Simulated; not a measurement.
# Transmission past a defect: armchair graphene nanoribbon (N = 6, H edges), Si in place of one C, part 2 of 4

Wanted: the relaxed defect and the transmission past it, beside the channels of the perfect wire.

DFT PBE, plane waves, PAW; relaxation of a wire's period (the session's first sound run).

So far. Step 2 (The relaxed wire): The cell's length comes to 4.312 Å with spin left out.

## Step 3: The perfect wire

This step: DFT PBE, plane waves, PAW; channels and complex bands of a perfect wire.

At the relaxed period the Bloch states of the perfect wire are found at each energy: those that move forward count the open channels, and those that decay describe how a disturbance dies away inside the wire itself. An energy step of 0.035 eV is under the 0.039 eV that the program asks for its thermal average at 300 K.

Input file input.yaml:

```yaml
crystal:
  lattice:
    - [15.002, 0.0, 0.0]
    - [0.0, 7.0, 0.0]
    - [0.0, 0.0, 4.3118171756]
  atoms:
    - { symbol: C, position: [0.296865116, 0.5, 0.007077224] }
    - { symbol: C, position: [0.458616958, 0.5, 0.000435019] }
    - { symbol: C, position: [0.623195498, 0.5, 0.998311204] }
    - { symbol: C, position: [0.296865116, 0.5, 0.326256109] }
    - { symbol: C, position: [0.458616958, 0.5, 0.332898314] }
    - { symbol: C, position: [0.623195498, 0.5, 0.33502213] }
    - { symbol: H, position: [0.767085672, 0.5, 0.38817803] }
    - { symbol: H, position: [0.232914328, 0.5, 0.445155303] }
    - { symbol: C, position: [0.376804502, 0.5, 0.498311204] }
    - { symbol: C, position: [0.541383042, 0.5, 0.500435019] }
    - { symbol: C, position: [0.703134884, 0.5, 0.507077224] }
    - { symbol: C, position: [0.376804502, 0.5, 0.83502213] }
    - { symbol: C, position: [0.541383042, 0.5, 0.832898314] }
    - { symbol: C, position: [0.703134884, 0.5, 0.826256109] }
    - { symbol: H, position: [0.232914328, 0.5, 0.88817803] }
    - { symbol: H, position: [0.767085672, 0.5, 0.945155303] }
kpoints:
  mp_grid: { grid: [1, 1, 19] }
scf:
  occupations: { method: fermi_dirac, width: 0.05 }
hamiltonian:
  xc: pbe
output:
  transmission:
    e_range: [-1.26, 1.26]
    de: 0.035
    kmesh: [1, 1]
    reduced_basis: true
    leads: [[0, 0]]
basis:
  ecutwfc: "350 eV"
```

On the command line:

```console
dft run input.yaml --threads 4 --pin off --max-ram 16384MiB --backend cpu --events-out ev --progress --plain --runs-dir out
```

Numbers of over 12 decimals in the logs are rounded to 6 here.

The log of the run:

```text
Warning: basis.ecutwfc = 350 eV is below the records' recommended 420 eV, and the density's cutoff is lower with it unless basis.ecutrho_ratio is high enough to keep the records' density cutoff: compare with a run at a higher cutoff
[...]
Crystal: 16 atoms, lattice volume = 452.801 Å³
Basis set: ecut = 350 eV, 6745 PW (Γ)
Bands: 42, of which v1, the nominal top of the filled ones, is band 26 counted from 1 (25 counted from 0)
Symmetry: 8 space group operations
[...]
k-points: 10 of 19
[...]
SCF iter   1: F=—  HF=-3074.216699 eV  |F-HF|=—  |Δ(HF+E_count)|=         —  Δρ=2.85e-3  dr2=1.03e-1  ethr=1.77e-3  ⟨swp⟩=9.7  Hψ=2523  notcnv=0  defer=51
[...]
SCF iter   7: F=-3074.200172 eV  HF=-3074.200172 eV  |F-HF|=4.19e-8  |Δ(HF+E_count)|=   6.94e-7  Δρ=3.90e-6  dr2=4.03e-8  ethr=1.92e-10  ⟨swp⟩=18.5  Hψ=2780  notcnv=0
SCF 1 converged in 7 iterations: F = -3074.200172 eV  dr2 = 4.03e-8
[...]
transmission: 8 of 8 steps passed
Second SCF, for the conductance: iteration 1, dr2 6.153e-8 eV
Second SCF, for the conductance: iteration 2, dr2 1.789e-8 eV
Second SCF, for the conductance: iteration 3, dr2 3.442e-9 eV
transmission: 8 of 8 steps passed
SCF converged after 7 iterations
Free energy (F): -3074.200172 eV
[...]
Internal energy: -3074.200170 eV  (E = F + TS)
E sigma→0 (E₀):  -3074.200171 eV
Entropy (-TS):   -0.000002 eV (-0.000 meV/atom)
Fermi energy:    -1.152799 eV
[...]
--- Band table (eV; the first three rows and the last of 10) ---
  k-point 0: bands = [... 22 lower, -4.5078, -3.0468, -2.7480, -1.7089, -0.5966, 0.4210, 0.5660, 1.5544, ... 12 higher]
  k-point 1: bands = [... 22 lower, -4.5435, -3.1549, -2.7581, -1.8990, -0.4083, 0.5471, 0.5570, 1.5758, ... 12 higher]
  k-point 2: bands = [... 22 lower, -4.6462, -3.4386, -2.7915, -2.2884, -0.0201, 0.5337, 0.8866, 1.6400, ... 12 higher]
  k-point 9: bands = [... 22 lower, -5.5311, -5.2154, -3.9654, -3.7686, 1.0297, 1.2587, 3.0878, 3.2722, ... 12 higher]
--- Transmission ---
  basis      : 769 plane waves across, 8 finite elements along
  points     : 1, standing for a mesh of 1 x 1
  filling    : by a second SCF (3 iterations) under fermi_dirac of width 0.025852 eV on a mesh of 1 x 1 x 47, whose Fermi level is -1.152973 eV
  energies   : 73 from -1.260000 to 1.260000 eV about the Fermi level, 0.035000 eV apart; the leads are filled to 0.000000 eV, and channels, transmission and decay are at 0.000000 eV
  crystal 0  : C12H4, at the sites [0, 0], period 4.3118 Å: whole cells are its period
    offset         : up to 0.0000 Å between an atom of the period and one for which it stands
    filled         : 9.1 meV over the level at which it is neutral
    channels       : 0.000000e0 a spin
    conductance    : 6.9145e4 S/m² at 300 K; may be off by some 0.0 % by where its bands' edges are placed, 5.8 % from the distance to neutral
    slowest decay  : 0.0857 /Å at (0.0000, 0.0000)
```

Elapsed: 17 min, on 4 threads of Arm Neoverse V1, shared host; peak memory 5.3 GiB.

Numbers from this step:

| Quantity | Value |
| --- | --- |
| channels at the energy nearest the Fermi level, one spin | 0 |
| conductance of the lead as this run defines it | 9.37e-10 G₀ |
| slowest decay in the lead at the energy nearest the Fermi level | 0.0857 Å⁻¹ |
| band gap | 1.112 eV |

Open channels of the lead, one spin against energy, zero at the Fermi level:

```csv
energy (eV),"open channels of the lead, one spin"
-1.190,1
-1.085,1
-1.015,1
-0.910,1
-0.805,1
-0.700,1
-0.595,1
-0.490,0
-0.385,0
-0.315,0
-0.210,0
-0.105,0
0.000,0
0.105,0
0.210,0
0.315,0
0.385,0
0.490,0
0.595,1
0.700,1
0.805,1
0.910,1
1.015,1
1.085,1
1.190,1
```

The slowest values at each energy, most degenerate partners merged, listed up to 1.5 1/Å. The Im kz of the slowest decaying states by energy, zero at the Fermi level:

```csv
energy (eV),decay 1 (Å⁻¹),decay 2 (Å⁻¹),decay 3 (Å⁻¹),decay 4 (Å⁻¹)
-1.190,0.170,0.468,0.479,0.486
-1.085,0.178,0.473,0.486,0.495
-1.015,0.182,0.476,0.489,0.500
-0.910,0.188,0.480,0.495,0.506
-0.805,0.193,0.484,0.500,0.509
-0.700,0.197,0.487,0.505,0.511
-0.595,0.200,0.491,0.509,0.512
-0.490,0.0433,0.202,0.494,0.511
-0.385,0.0633,0.204,0.497,0.509
-0.315,0.0717,0.204,0.498,0.507
-0.210,0.0800,0.204,0.501,0.503
-0.105,0.0844,0.204,0.498,0.503
0.000,0.0857,0.202,0.492,0.505
0.105,0.0839,0.200,0.485,0.507
0.210,0.0789,0.197,0.477,0.509
0.315,0.0698,0.194,0.468,0.510
0.385,0.0607,0.191,0.461,0.511
0.490,0.0381,0.186,0.450,0.512
0.595,0.180,0.438,0.513,0.535
0.700,0.173,0.424,0.513,0.536
0.805,0.166,0.408,0.514,0.536
0.910,0.156,0.391,0.514,0.536
1.015,0.146,0.371,0.514,0.535
1.085,0.138,0.356,0.514,0.535
1.190,0.123,0.331,0.513,0.534
```

By hand: a barrier of this wire, of length L, would pass T ∝ exp(−2κL) at this energy; with κ = 0.0857 Å⁻¹ one decade takes ln 10 / (2κ) = 13.4 Å.

At the computed energy nearest the Fermi level there are 0 channels a spin, and the thermal average gives 9.4e-10 G₀; the gap is 1.11 eV.

[end of part 2 of 4]

[Logs are printed without paths, hosts, clocks, repeated set-up lines and the standing remarks that a program may print on its own settings, such as how far it seeks lower states.]

[Hosts, paths, dates, database ids (printed as entryN), source tags and the programs' standing remarks are cut or masked in the printed files.]
